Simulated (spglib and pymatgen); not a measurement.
Space group Pnma (No. 62); a = 6.458 Å, b = 3.916 Å, c = 7.299 Å, α = β = γ = 90.00°

```
atom  site  symmetry       x       y       z
----  ----  --------  ------  ------  ------
Zr      4c       .m.  0.0198  0.2500  0.8212
P       4c       .m.  0.2781  0.2500  0.1225
Os      4c       .m.  0.1530  0.2500  0.4390
```

In the conventional cell, repeated periodically, the Zr atom at (0.0198, 0.2500, 0.8212) of the first cell is replaced by Sc; no atom relaxes.

**Question.** What space group results, and how do the sites split?

**Answer.** Monoclinic, point group m (order 2, from 8), Pearson symbol mP12. Sites in one of the equivalent settings:

Space group Pm (No. 6); a = 6.458 Å, b = 3.916 Å, c = 7.299 Å, α = 90.00°, β = 90.00°, γ = 90.00°

| atom | site | symmetry | x | y | z |
|---|---|---|---|---|---|
| Sc | 1a | m | 0.0198 | 0.0000 | 0.8212 |
| Zr | 1b | m | 0.9802 | 0.5000 | 0.1788 |
| Zr | 1b | m | 0.4802 | 0.5000 | 0.3212 |
| Zr | 1a | m | 0.5198 | 0.0000 | 0.6788 |
| P | 1a | m | 0.7781 | 0.0000 | 0.3775 |
| P | 1b | m | 0.2219 | 0.5000 | 0.6225 |
| P | 1b | m | 0.7219 | 0.5000 | 0.8775 |
| P | 1a | m | 0.2781 | 0.0000 | 0.1225 |
| Os | 1a | m | 0.1530 | 0.0000 | 0.4390 |
| Os | 1b | m | 0.8470 | 0.5000 | 0.5610 |
| Os | 1b | m | 0.3470 | 0.5000 | 0.9390 |
| Os | 1a | m | 0.6530 | 0.0000 | 0.0610 |

Coordinates from mp-1102976 of the Materials Project (computed, not measured). Worked out with spglib and pymatgen to 0.01 Å.
